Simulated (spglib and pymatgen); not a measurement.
Space group Fm-3m (No. 225); a = 5.726 Å, b = 5.726 Å, c = 5.726 Å, α = 90.00°, β = 90.00°, γ = 90.00°

```tsv
atom	site	symmetry	x	y	z
Tm	4b	m-3m	0.5000	0.5000	0.5000
As	4a	m-3m	0.0000	0.0000	0.0000
```

All As atoms are moved by 0.15 Å along [110], the rest is kept.

Question: Which space group has the crystal after this change?

Answer: Orthorhombic, point group mm2 (order 4, from 48), Pearson symbol oI4. (No energy is implied.) Sites in one of the equivalent settings:

Space group Imm2 (No. 44); a = 4.049 Å, b = 5.726 Å, c = 4.049 Å, α = 90.00°, β = 90.00°, γ = 90.00°

```csv
atom,site,symmetry,x,y,z
Tm,2b,mm2,0.0000,0.5000,0.0000
As,2a,mm2,0.0000,0.0000,0.0370
```

Coordinates from mp-1101 of the Materials Project (computed, not measured). (spglib and pymatgen; tolerance 0.01 Å.)
